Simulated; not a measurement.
Step by step: formation energy of CsO2 (I4/mmm) from the elements

Consider the formation energy of CsO2 (I4/mmm) from the elements. Reaction: Cs (bcc) + O2 (gas) → CsO2 (I4/mmm). Negative: the products are lower in energy. The value is per atom of the solid.

CsO2 (I4/mmm), 6 atoms in the cell; this is a cell whose start was taken from, or built on, an entry of a structure database, and that this text hasn't matched to a measured one; metallic (partly filled levels) with PBE; spin state with PBE: parallel moments, net moment 2.0 μB a cell. Conventional cell: a = b = 4.470 Å, c = 7.386 Å, α = β = γ = 90.00°.

Setting: static, neutral cells (PAW) whose structures rest at the PBE level. The program runs with its default PAW set. Other levels take these structures. The lattices are those relaxed with PBE, so at other levels the solids can be strained, which adds to the spread. A dispersion term (D3(BJ), or D4 for r2SCAN) was computed beside these levels and is taken off wherever the name lacks it. The PAW files were made for PBE and serve at the other functionals too. Space groups of crystals are read within 0.01 Å. The runs are scalar-relativistic, without spin-orbit coupling. No search over spin orders was made beyond those shown. Where moments are parallel, another order may lie lower.

Total energies of the cells in eV, at zero smearing width. They compare only within one column; the weights balance every element.

```tsv
cell	atoms	weight	PBE	LDA
CsO2 (I4/mmm)	6	+1	-13606.60177	-13225.53914
Cs (bcc)	1	−2	-5670.76422	-5504.84036
O2 (gas)	2	−2	-1129.93688	-1104.69203
```

PBE: (-13606.60177) − 2 × (-5670.76422) − 2 × (-1129.93688) = -5.200 eV; dividing by 6 atoms gives -0.87 eV/atom.

LDA: (-13225.53914) − 2 × (-5504.84036) − 2 × (-1104.69203) = -6.474 eV; dividing by 6 atoms gives -1.08 eV/atom.

What follows from the PBE value: A formula unit of CsO2 has 3 atoms, so it forms with -0.8666 × 3 = -2.600 eV, or -250.9 kJ/mol at 96.485 kJ/mol per eV.
